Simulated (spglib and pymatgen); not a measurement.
Data:

```cif
data_Ho3Rh3Sn3
_chemical_formula_sum 'Ho3 Sn3 Rh3'
_space_group_name_H-M_alt 'P 1'
_space_group_IT_number 1
_cell_length_a 7.55916
_cell_length_b 7.55916
_cell_length_c 3.75435
_cell_angle_alpha 90.000
_cell_angle_beta 90.000
_cell_angle_gamma 120.000
loop_
_space_group_symop_operation_xyz
  'x, y, z'
loop_
_atom_site_label
_atom_site_type_symbol
_atom_site_fract_x
_atom_site_fract_y
_atom_site_fract_z
_atom_site_occupancy
Ho1 Ho 0.00000 0.40488 0.00000 1
Ho2 Ho 0.40488 0.00000 0.00000 1
Ho3 Ho 0.59512 0.59512 0.00000 1
Sn1 Sn 0.26408 0.26408 0.50000 1
Sn2 Sn 0.00000 0.73592 0.50000 1
Sn3 Sn 0.73592 0.00000 0.50000 1
Rh1 Rh 0.66667 0.33333 0.50000 1
Rh2 Rh 0.33333 0.66667 0.50000 1
Rh3 Rh 0.00000 0.00000 0.00000 1
```

What is the symmetry of this crystal? Give space group, standard cell and sites.

Hexagonal, point group -6m2, Pearson symbol hP9; the primitive cell holds 9 atoms. Sites, in one of the equivalent choices of origin:

Space group P-62m (No. 189); a = b = 7.5592 Å, c = 3.7544 Å, α = β = 90.00°, γ = 120.00°

```json
[
 {"atom": "Ho", "site": "3f", "symmetry": "m2m", "x": "0.0000", "y": "0.4049", "z": "0.0000"},
 {"atom": "Sn", "site": "3g", "symmetry": "m2m", "x": "0.2641", "y": "0.2641", "z": "0.5000"},
 {"atom": "Rh", "site": "2d", "symmetry": "-6..", "x": "0.3333", "y": "0.6667", "z": "0.5000"},
 {"atom": "Rh", "site": "1a", "symmetry": "-62m", "x": "0.0000", "y": "0.0000", "z": "0.0000"}
]
```

Structure: Materials Project mp-11971, relaxed with DFT. By spglib and pymatgen, symprec 0.01 Å.
